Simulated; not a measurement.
# Where N_S puts its levels in the gap of CsLaS2 (R-3m)

Aim: at which Fermi levels does N_S in CsLaS2 (R-3m) change its charge? The model is a cell of 24 host atoms with 1 S taken out and 1 N put in.

Method: place-levels on PBEsol runs: charge-transition levels and formation energies with image-charge correction and potential alignment at the atomic sites; PAW set soft_1.

This is a report of a sequence of runs, with most program output left out.

## Step 1: The structure

The cell holds 24 atoms: 6 Cs, 6 La, 11 S and 1 N. Its edges and angles: a = 8.570 Å, b = 12.855 Å, c = 8.303 Å, α = 75.0°, β = 75.0°, γ = 60.0°. It derives from CsLaS2 (space group R-3m). Nearest the centre at fractional (0.385, 0.590, 0.688): N7 at 0.00 Å, La6 at 2.89 Å, La18 at 2.89 Å, La10 at 2.89 Å, Cs17 at 3.50 Å, Cs21 at 3.50 Å, Cs9 at 3.50 Å, S20 at 3.88 Å.

Coordinates:

```xyz
24
Lattice="-4.2850 7.4218 0.0000 -12.8550 0.0000 0.0000 -2.1425 1.2370 7.9263" Properties=species:S:1:pos:R:3 pbc="T T T"
Cs    0.0000    0.0000    0.0000
La   -4.2850    2.4739    3.9632
S    -6.4275    3.7109    5.4569
S    -2.1425    1.2370    2.4694
Cs   -4.2850    0.0000    0.0000
La   -8.5700    2.4739    3.9632
N   -10.7125    3.7109    5.4569
S    -6.4275    1.2370    2.4694
Cs   -8.5700    0.0000    0.0000
La  -12.8550    2.4739    3.9632
S   -14.9975    3.7109    5.4569
S   -10.7125    1.2370    2.4694
Cs   -2.1425    3.7109    0.0000
La   -6.4275    6.1849    3.9632
S    -8.5700    7.4218    5.4569
S    -4.2850    4.9479    2.4694
Cs   -6.4275    3.7109    0.0000
La  -10.7125    6.1849    3.9632
S   -12.8550    7.4218    5.4569
S    -8.5700    4.9479    2.4694
Cs  -10.7125    3.7109    0.0000
La  -14.9975    6.1849    3.9632
S   -17.1400    7.4218    5.4569
S   -12.8550    4.9479    2.4694
```

Screening for the image-charge correction: ε∞ = (5.24, 5.24, 4.40), ε0 = (14.97, 14.97, 9.81), from a response run on this crystal (DFPT, PBEsol) at that run's own cell.

The cell's shortest repeat is 8.3 Å.

## Step 2: The runs of each charge state

A transition level is the Fermi level at which two charge states cost the same, so each charge needs its own total energy, at its own relaxed structure.

Each atom starts 0.03 Å or so off its site in a random direction. Forces are taken at one point at (¼, ¼, ¼). The cell holds 1 electron more than the neutral one, with a uniform background that keeps it neutral on the whole.

The sampling was tested on the host first: at the k-points planned (1x1x1 shifted 0.25 0.25 0.25) its energy lies 0.005 eV an atom from the dense-mesh value, under the bound of 0.02 eV set for this test; that bounds the host's error, not the defect's.

One of the inputs; charge, spin and start change from state to state.

File qm1.relax/input.yaml:

```yaml
crystal:
  lattice:
    - [-2.14249911, 3.71091732, 0.0]
    - [-4.28499822, 0.0, 0.0]
    - [-2.14249911, 1.23697244, 7.92634274]
  atoms:
    - { symbol: Cs, position: [0.0, 0.0, 0.0] }
    - { symbol: La, position: [0.5, 0.5, 0.5] }
    - { symbol: S, position: [0.77051467, 0.77051467, 0.68845599] }
    - { symbol: S, position: [0.22948533, 0.22948533, 0.31154401] }
  supercell: [2, 3, 1]
  defects: [{ substitution: { at: 6, symbol: "N" } }]
total_charge: -1
basis:
  ecutwfc: 420
  xc_grid: 2
hamiltonian:
  xc: pbesol
  pseudopotentials: { kind: paw, paw: { folder: soft_1 }, xc_functional: pbe }
kpoints:
  mp_grid: { grid: [1, 1, 1], shift: [0.25, 0.25, 0.25] }
scf:
  occupations: { method: fixed }
  max_iter: 80
output:
  forces: true
  charged_corrections: { epsilon: [5.24, 5.24, 4.4], static_epsilon: [14.97, 14.97, 9.81] }
relax:
  f_tol: 0.02
  max_steps: 80
  random_displacement: { amplitude: 0.03, seed: 5443 }
checkpoint:
  write: "../qm1.relax.run"
  compress: false
  write_wavefunctions: true
  write_every: 100000
```

Started as:

```console
> dft run input.yaml --threads 8 --pin off --max-ram 15073MiB --backend cpu --events-out ev --progress --plain --runs-dir out
```

The run of this state that the levels use, under PBEsol:

File qm1.point/input.yaml:

```yaml
crystal:
  checkpoint: "../qm1.relax.run"
  host: checkpoint
total_charge: -1
basis:
  ecutwfc: 420
  xc_grid: 2
hamiltonian:
  xc: pbesol
  pseudopotentials: { kind: paw, paw: { folder: soft_1 }, xc_functional: pbe }
kpoints:
  mp_grid: { grid: [1, 1, 1], shift: [0.25, 0.25, 0.25] }
scf:
  occupations: { method: fixed }
  max_iter: 80
output:
  forces: true
  eigenvalues: true
  charged_corrections:
    epsilon: [5.24, 5.24, 4.4]
    static_epsilon: [14.97, 14.97, 9.81]
    defect_position: [0.385257, 0.590172, 0.688456]
  eigenstates: { localisation: true }
  populations: true
  band_densities: [{ bands: [v1, v1] }, { bands: [c1, c1] }]
  write_density: true
  write_potential: true
  volumetric_format: npy
checkpoint:
  read: "../qm1.relax.run"
  write: "../qm1.point.run"
  compress: false
  write_wavefunctions: false
  write_every: 100000
```

Relaxations under PBEsol at one point at (¼, ¼, ¼); times on 8 threads of Arm Neoverse V1, shared host:

| charge | moment (μB) | occupations | outcome | steps | largest displacement against the far atoms (Å) | time |
| --- | --- | --- | --- | --- | --- | --- |
| −1 | 0 | fixed | converged | 9 | 0.75 | 24 s |
| 0 | 1 | fixed | converged | 17 | 0.79 | 1.7 min |

Single points under PBEsol at one point at (¼, ¼, ¼); times on 8 threads of Arm Neoverse V1, shared host:

| charge | moment (μB) | occupations | outcome | time |
| --- | --- | --- | --- | --- |
| −1 | 0 | fixed | converged | 3.2 s |
| 0 | 1 | fixed | converged | 8.2 s |

Distances (Å) from N7 to the nearest atoms after relaxation with PBEsol:

| charge | moment (μB) | 1. | 2. | 3. | 4. | 5. | 6. |
| --- | --- | --- | --- | --- | --- | --- | --- |
| −1 | 0 | La 2.33 | La 2.34 | La 2.34 | S 3.44 | S 3.47 | S 3.47 |
| 0 | 1 | La 2.30 | La 2.42 | La 2.50 | S 3.42 | S 3.42 | S 3.44 |

## Step 3: Levels against the band edges, PBEsol, one point at (¼, ¼, ¼)

A charged cell interacts with its images and the background, and its potential has another zero than the host's. place-levels removes the first by a point-charge model, screened by the static dielectric constant since the ions have relaxed around the charge, and the second by comparing potentials at atoms far from the defect.

The host is a run of the defect-free crystal in the same cutoffs, grids and k-points, so that basis and sampling errors cancel in part in the differences. The host is run in a cell of 4 atoms on a matching mesh. Its band edges are searched through the zone by a band path, so the gap is smaller than, or equal to, that on the mesh. Chemical potentials are energies per atom of S (S12 rings, Pnnm, not the stable S8 form) and N (N2 molecule), run with the same functional and cutoff.

File levels.point.yaml:

```yaml
host:
  run: host.point.run
states: [qm1.point.run, q0_M1.point.run]
geometry_from:
  qm1.point.run: qm1.relax.run
  q0_M1.point.run: q0_M1.relax.run
  host.point.run: host.relax.run
chemical_potentials:
  S:
    energy: -884.879195
    dataset: "<sha256 of the dataset>"
  "N":
    energy: -378.476431
    dataset: "<sha256 of the dataset>"
epsilon: [5.24, 5.24, 4.4]
static_epsilon: [14.97, 14.97, 9.81]
vertical:
  - { from: qm1.point.run, to: qm1.point_neutral.run }
```

Started as:

```console
> dft place-levels levels.point.yaml -- --threads 8 --pin off --max-ram 15073MiB
```

Elapsed: 0.15 s, on 8 threads of Arm Neoverse V1, shared host.

Under PBEsol the gap is 2.34 eV, (0/−1) 0.43 eV.

Levels between the charges placed, in eV above the valence top:

|  | gap (eV) | (0/−1) |
| --- | --- | --- |
| PBEsol | 2.34 | 0.43 |

Corrections by state:

| charge | moment (μB) | image terms and alignment (eV) | band filling (eV) | ε used | over the lowest of its charge, as the program ranks them, band filling apart (eV) |
| --- | --- | --- | --- | --- | --- |
| 0 | 1.0 | 0.000 | - | - | 0.000 |
| −1 | 0.0 | 0.232 | - | principal values (9.81, 14.97, 14.97) | 0.000 |

The charged structures listed were also run neutral, and place-levels reads from each pair, by the potential or the spins, how wide the charge is by which they differ; that can be the carrier of either run.

| charge | rms radius (Å) | spread where it is widest against the cell (Å) | wide from (Å) | reading |
| --- | --- | --- | --- | --- |
| −1 | 3.5 | 1.81 | 1.27 | wide |

The neutral runs of these pairs need not share the spin of the lowest neutral state, and very wide values only mean spread over the cell.

From the program's caveats on the states, each cut to its opening words:

- charge 0 (1 μB): its alignment with the host at atomic sites is doubtful: the mean over the far sites moves by +0.0933 eV from their farther parts to their nearer, more than [...]
- charge 0 (1 μB): its displacements don't fall off away from the defect: farther atoms stand 0.058 Å off the host's places
- charge −1: it parts from the run at its places by a charge that spreads by about 1.8 Å along one vector (1.3 Å or more is wide), by its potential at epsilon [5.24, 5.24, [...]
- charge −1: its alignment with the host at atomic sites is doubtful: the mean over the far sites moves by -0.1730 eV from their farther parts to their nearer, more than [...]

Chemical potentials of the elements' reference phases, run alike. Formation energies (elemental references), with the Fermi level at the valence top and at the conduction bottom (gap 2.34 eV):

| charge | at valence top (eV) | at conduction bottom (eV) | correction included (eV) |
| --- | --- | --- | --- |
| 0 | 4.00 | 4.00 | 0.00 |
| −1 | 4.43 | 2.09 | 0.23 |

| Fermi level (eV) | lowest formation energy (eV) |
| --- | --- |
| 0.00 | 4.00 |
| 0.21 | 4.00 |
| 0.43 | 4.00 |
| 0.64 | 3.79 |
| 0.85 | 3.58 |
| 1.06 | 3.37 |
| 1.28 | 3.15 |
| 1.49 | 2.94 |
| 1.70 | 2.73 |
| 1.92 | 2.51 |
| 2.13 | 2.30 |
| 2.34 | 2.09 |

## Step 4: place-levels, PBEsol, k-mesh 1x1x1 Gamma

The energy is taken again at the zone centre alone, on the same structure.

File qm1.s0/input.yaml:

```yaml
crystal:
  checkpoint: "../qm1.relax.run"
  host: checkpoint
total_charge: -1
basis:
  ecutwfc: 420
  xc_grid: 2
hamiltonian:
  xc: pbesol
  pseudopotentials: { kind: paw, paw: { folder: soft_1 }, xc_functional: pbe }
kpoints:
  mp_grid: { grid: [1, 1, 1] }
scf:
  occupations: { method: fermi_dirac, width: 0.01 }
  max_iter: 80
output:
  forces: true
  eigenvalues: true
  charged_corrections:
    epsilon: [5.24, 5.24, 4.4]
    static_epsilon: [14.97, 14.97, 9.81]
    defect_position: [0.385257, 0.590172, 0.688456]
checkpoint:
  read: "../qm1.relax.run"
  write: "../qm1.s0.run"
  compress: false
  write_wavefunctions: false
  write_every: 100000
```

The job ended after 2.6 s (8 threads; peak memory 0.81 GiB).

File levels.s0.yaml:

```yaml
host:
  run: host.s0.run
states: [qm1.s0.run, q0_M1.s0.run]
geometry_from:
  qm1.s0.run: qm1.relax.run
  q0_M1.s0.run: q0_M1.relax.run
  host.s0.run: host.relax.run
chemical_potentials:
  S:
    energy: -884.879195
    dataset: "<sha256 of the dataset>"
  "N":
    energy: -378.476431
    dataset: "<sha256 of the dataset>"
```

Started as:

```console
> dft place-levels levels.s0.yaml -- --threads 8 --pin off --max-ram 15073MiB
```

Wall time 0.11 s (8 threads).

Under PBEsol the gap is 2.33 eV, (0/−1) 0.49 eV; the stage before (PBEsol, at other k-points) gave a gap of 2.34 eV and levels within 0.06 eV of these.

## Step 5: Levels against the band edges, PBEsol, k-mesh 1x1x1 zone corner

The energy is taken again at a 1×1×1 shifted mesh, on the same structure.

qm1.s1/input.yaml, as its differences from qm1.s0/input.yaml of step 4:

```diff
@@ -11,3 +11,3 @@
 kpoints:
-  mp_grid: { grid: [1, 1, 1] }
+  mp_grid: { grid: [1, 1, 1], shift: [0.5, 0.5, 0.5] }
 scf:
@@ -24,3 +24,3 @@
   read: "../qm1.relax.run"
-  write: "../qm1.s0.run"
+  write: "../qm1.s1.run"
   compress: false
```

The job ended after 2.5 s (8 threads; peak memory 1 GiB).

File levels.s1.yaml:

```yaml
host:
  run: host.s1.run
states: [qm1.s1.run, q0_M1.s1.run]
geometry_from:
  qm1.s1.run: qm1.relax.run
  q0_M1.s1.run: q0_M1.relax.run
  host.s1.run: host.relax.run
chemical_potentials:
  S:
    energy: -884.879195
    dataset: "<sha256 of the dataset>"
  "N":
    energy: -378.476431
    dataset: "<sha256 of the dataset>"
```

Started as:

```console
> dft place-levels levels.s1.yaml -- --threads 8 --pin off --max-ram 15073MiB
```

Wall time 0.11 s (8 threads).

Under PBEsol the gap is 2.35 eV, (0/−1) 0.38 eV; the stage before (PBEsol, at other k-points) gave a gap of 2.33 eV and levels within 0.11 eV of these.

## Step 6: place-levels, PBEsol, k-mesh 2x2x2 Gamma

The energy is taken again at a 2×2×2 Γ-centred mesh, on the same structure.

qm1.s2/input.yaml, as its differences from qm1.s1/input.yaml of step 5:

```diff
@@ -11,3 +11,3 @@
 kpoints:
-  mp_grid: { grid: [1, 1, 1], shift: [0.5, 0.5, 0.5] }
+  mp_grid: { grid: [2, 2, 2] }
 scf:
@@ -24,3 +24,3 @@
   read: "../qm1.relax.run"
-  write: "../qm1.s1.run"
+  write: "../qm1.s2.run"
   compress: false
```

It took 12 s on 8 threads; peak memory 3.8 GiB.

File levels.s2.yaml:

```yaml
host:
  run: host.s2.run
states: [qm1.s2.run, q0_M1.s2.run]
geometry_from:
  qm1.s2.run: qm1.relax.run
  q0_M1.s2.run: q0_M1.relax.run
  host.s2.run: host.relax.run
chemical_potentials:
  S:
    energy: -884.879195
    dataset: "<sha256 of the dataset>"
  "N":
    energy: -378.476431
    dataset: "<sha256 of the dataset>"
```

Started as:

```console
> dft place-levels levels.s2.yaml -- --threads 8 --pin off --max-ram 15073MiB
```

It took 0.12 s on 8 threads.

Under PBEsol the gap is 2.34 eV, (0/−1) 0.42 eV; the stage before (PBEsol, at other k-points) gave a gap of 2.35 eV and levels within 0.04 eV of these.

## Step 7: Placing the levels, PBEsol, k-mesh 2x2x2 shifted

The energy is taken again at a 2×2×2 shifted mesh, on the same structure.

qm1.s3/input.yaml, as its differences from qm1.s2/input.yaml of step 6:

```diff
@@ -11,3 +11,3 @@
 kpoints:
-  mp_grid: { grid: [2, 2, 2] }
+  mp_grid: { grid: [2, 2, 2], shift: [0.5, 0.5, 0.5] }
 scf:
@@ -24,3 +24,3 @@
   read: "../qm1.relax.run"
-  write: "../qm1.s2.run"
+  write: "../qm1.s3.run"
   compress: false
```

Wall time 14 s (8 threads); peak memory 2 GiB; 1.8 min of CPU time.

File levels.s3.yaml:

```yaml
host:
  run: host.s3.run
states: [qm1.s3.run, q0_M1.s3.run]
geometry_from:
  qm1.s3.run: qm1.relax.run
  q0_M1.s3.run: q0_M1.relax.run
  host.s3.run: host.relax.run
chemical_potentials:
  S:
    energy: -884.879195
    dataset: "<sha256 of the dataset>"
  "N":
    energy: -378.476431
    dataset: "<sha256 of the dataset>"
```

Started as:

```console
> dft place-levels levels.s3.yaml -- --threads 8 --pin off --max-ram 15073MiB
```

Elapsed: 0.12 s, on 8 threads.

Under PBEsol the gap is 2.35 eV, (0/−1) 0.41 eV; the stage before (PBEsol, at other k-points) gave a gap of 2.34 eV and levels within 0.00 eV of these.

## Step 8: Levels against the band edges, PBEsol, k-mesh 3x3x3 Gamma

The energy is taken again at a 3×3×3 Γ-centred mesh, on the same structure.

qm1.s4/input.yaml, as its differences from qm1.s3/input.yaml of step 7:

```diff
@@ -11,3 +11,3 @@
 kpoints:
-  mp_grid: { grid: [2, 2, 2], shift: [0.5, 0.5, 0.5] }
+  mp_grid: { grid: [3, 3, 3] }
 scf:
@@ -24,3 +24,3 @@
   read: "../qm1.relax.run"
-  write: "../qm1.s3.run"
+  write: "../qm1.s4.run"
   compress: false
```

It took 43 s on 8 threads; peak memory 3.8 GiB; 5.6 min of CPU time.

File levels.s4.yaml:

```yaml
host:
  run: host.s4.run
states: [qm1.s4.run, q0_M1.s4.run]
geometry_from:
  qm1.s4.run: qm1.relax.run
  q0_M1.s4.run: q0_M1.relax.run
  host.s4.run: host.relax.run
chemical_potentials:
  S:
    energy: -884.879195
    dataset: "<sha256 of the dataset>"
  "N":
    energy: -378.476431
    dataset: "<sha256 of the dataset>"
```

Started as:

```console
> dft place-levels levels.s4.yaml -- --threads 8 --pin off --max-ram 15073MiB
```

The job ended after 0.14 s (8 threads).

Under PBEsol the gap is 2.35 eV, (0/−1) 0.41 eV; the stage before (PBEsol, at other k-points) gave a gap of 2.35 eV and levels within 0.00 eV of these.

## Step 9: Cost and result

Levels between neighbouring charges, in eV above each run's own valence top:

|  | gap (eV) | (0/−1) | CPU time a state at this stage (restarts are quicker than cold starts) |
| --- | --- | --- | --- |
| PBEsol, (¼, ¼, ¼) | 2.34 | 0.43 | 36 s |
| k-mesh 1x1x1 Gamma | 2.33 | 0.49 | 25 s |
| k-mesh 1x1x1 zone corner | 2.35 | 0.38 | 25 s |
| k-mesh 2x2x2 Gamma | 2.34 | 0.42 | 2.5 min |
| k-mesh 2x2x2 shifted | 2.35 | 0.41 | 2.9 min |
| k-mesh 3x3x3 Gamma | 2.35 | 0.41 | 9.5 min |

Cost of the single points in the series (mean over the states), on Arm Neoverse V1, shared host:

| setting | threads | wall time | peak memory (GiB) | SCF cycles | plane waves |
| --- | --- | --- | --- | --- | --- |
| k-mesh 1x1x1 Gamma | 8 | 3.7 s | 1.1 | 9 | 14809 |
| k-mesh 1x1x1 zone corner | 8 | 3.8 s | 1.4 | 9 | 14809 |
| k-mesh 2x2x2 Gamma | 8 | 20 s | 4.2 | 8 | 14809 |
| k-mesh 2x2x2 shifted | 8 | 23 s | 3.4 | 8 | 14809 |
| k-mesh 3x3x3 Gamma | 8 | 73 s | 4.5 | 8 | 14809 |

## Step 10: Outcome

- gap of the host: 2.34 eV (PBEsol)
- level (0/minus 1): 0.43 eV above the valence top
- lowest of the charges placed, just above the valence top (0.02 eV): 0
- lowest of the charges placed, just below the conduction bottom (0.02 eV): −1
- lowest formation energy at mid-gap of the charges run, elemental references: 3.26 eV

What this shows: Of the charges placed (−1 and 0), the lowest changes at 0.43 eV (0/−1) above the valence top, in a gap of 2.34 eV. Charges above 0 and below −1 were not placed, so these runs say nothing of levels that involve them. States placed: 0 at 1 μB; −1 at 0 μB. Other spin states or structures, where not listed, weren't placed. Against the last setting (k-mesh 3x3x3 Gamma) the levels differ by up to 0.08 eV at k-mesh 1x1x1 Gamma, 0.03 eV at k-mesh 1x1x1 zone corner, 0.00 eV at k-mesh 2x2x2 Gamma, 0.00 eV at k-mesh 2x2x2 shifted; coarse members of the series are not the defect's levels. N is taken at its element; compounds, which aren't counted here, bound the chemical potentials and would shift these formation energies. The program doubts the alignment of potentials for at least one state, a sign that the cell is small. Limits: one k-point off the zone centre stands for the whole zone; the images are only 8.3 Å apart; PBEsol makes the gap too small and tends to spread out bound carriers; where a gas molecule sets a chemical potential or the host's formation energy, its binding is uncorrected; spin–orbit coupling, which can matter with heavy atoms, is left out.

[Logs are printed without paths, hosts, clocks, repeated set-up lines and the standing remarks that a program may print on its own settings, such as how far it seeks lower states.]

[Hosts, paths, dates, database ids (printed as entryN), source tags and the programs' standing remarks are cut or masked in the printed files.]

[Where a table of states has a column of steps, it counts the stored structures, which are thinned; the runs took as many ionic steps or more.]

[A defect's name tells the site on which it was built; relaxed atoms can leave that site.]

[For some hosts the program warned that the k-mesh of the response run may be too coarse for force constants and the static dielectric constant; such warnings are not shown here.]
